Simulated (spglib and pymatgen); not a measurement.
An unreduced description of a crystal follows.

```yaml
crystal:
  lattice:
    - [0.00000, -6.31711, 5.96203]
    - [3.37380, 6.31711, -5.96203]
    - [0.00000, 0.00000, 5.96203]
  atoms:
    - { symbol: As, position: [0.40015, 0.07938, 0.12779] }
    - { symbol: As, position: [0.03193, 0.07938, 0.99601] }
    - { symbol: As, position: [0.38918, 0.57938, 0.75347] }
    - { symbol: As, position: [0.04290, 0.57938, 0.59975] }
    - { symbol: Mo, position: [0.78061, 0.57938, 0.54495] }
    - { symbol: Mo, position: [0.65147, 0.57938, 0.17409] }
    - { symbol: V, position: [0.78225, 0.07938, 0.56188] }
    - { symbol: V, position: [0.64983, 0.07938, 0.19430] }
```

Task: Find the space group, the conventional cell and the occupied Wyckoff positions.

Result: Orthorhombic, point group mm2, Pearson symbol oP8; the primitive cell holds 8 atoms. Sites, in one of the equivalent choices of origin:

Space group Pmc2₁ (No. 26); a = 3.374 Å, b = 6.317 Å, c = 5.962 Å, α = 90.00°, β = 90.00°, γ = 90.00°

```
atom  site  symmetry       x       y       z
----  ----  --------  ------  ------  ------
V       2a       m..  0.0000  0.4338  0.0091
Mo      2b       m..  0.5000  0.0646  0.9905
As      2b       m..  0.5000  0.3269  0.3076
As      2a       m..  0.0000  0.1841  0.6929
```

Structure: Materials Project mp-1216310, relaxed with DFT. Worked out with spglib and pymatgen to 0.01 Å.
